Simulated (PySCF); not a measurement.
Gas-phase reaction: Al₂H₆ + 4 O = Al₂O + 3 H₂O

Computed with PySCF and rigid-rotor harmonic-oscillator thermochemistry at 1 bar. † marks an energy on the PBE0/def2-TZVP geometry and frequencies; other levels use their own. MP2 and CCSD(T) freeze the core. 6-31G* has spherical d functions here. Open shells (unrestricted): O (multiplicity 3); the rest are closed-shell singlets. Spin-orbit splitting is ignored; it lowers the true energy and changes the entropy of O. B3LYP is the form with VWN-RPA correlation. Al₂H₆: computed as isolated molecules; such fragments, hydroxides, amides, oligomers or adducts are transient or little studied in the gas. MP2 isn't extrapolated to the basis-set limit. CCSD(T) isn't extrapolated to the basis-set limit.

```tsv
level	ΔH°(298 K), kJ
B3LYP/6-31G*	…
CCSD(T)/def2-TZVPP†	…
HF/6-31G*	-945
HF/def2-TZVP†	-1067
MP2/def2-TZVPP†	-2034
PBE0/def2-TZVP	…
r2SCAN/def2-TZVP†	-1883
LDA/def2-TZVP†	…
ωB97X-V/def2-TZVP†	-1880
```

Some entries are withheld; supply them.


- B3LYP/6-31G*, ΔH°(298 K), kJ: -1776
- CCSD(T)/def2-TZVPP†, ΔH°(298 K), kJ: -1887
- PBE0/def2-TZVP, ΔH°(298 K), kJ: -1885
- LDA/def2-TZVP†, ΔH°(298 K), kJ: -2357
